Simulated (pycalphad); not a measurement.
# Effect of Ti content in Fe-Ti

CALPHAD calculation (pycalphad, COST 507 light-alloy database (1999)), 1 atm. These are 1990s assessments: newer ones move some temperatures and phases. Phase fractions are per mole of atoms. Kinetics are ignored, which matters at the lower temperatures.

```csv
alloy,liquidus (K),first solid,solidus (K),phases at 870 K
Fe-3.65Ti (at.%),1757,bcc,1695,"bcc 0.91, LAVES_C14 0.09"
Fe-5.47Ti (at.%),1728,bcc,1652,"bcc 0.85, LAVES_C14 0.15"
Fe-7.3Ti (at.%),1698,bcc,1613,"bcc 0.79, LAVES_C14 0.21"
Fe-21.9Ti (at.%),1654,LAVES_C14,1564,"LAVES_C14 0.69, bcc 0.31"
```

Database names, with the compositions (at.%) that they take in these runs: LAVES_C14: Fe 67-73 Ti 27-33.
